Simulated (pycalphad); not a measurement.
Computed with pycalphad from the COST 507 light-alloy database (1999), at 1 atm. These are 1990s assessments: newer ones move some temperatures and phases. Phase fractions are per mole of atoms.

Problem. Give the equilibrium state of Cr-47.15Zn (wt.%) at 1170 K.

Solution. bcc, fraction 0.562, with <0.01 Zn wt.%; liquid, fraction 0.438, with 95.8 Zn wt.%.

Problem. Give the equilibrium state of Cr-47.15Zn (wt.%) at 530 K.

Solution. bcc, fraction 0.553, with <0.01 Zn wt.%; CRZN13, fraction 0.447, with 94.2 Zn wt.%.

Database names, with the compositions (at.%) that they take in these runs: CRZN13: Zn 93 Cr 7.
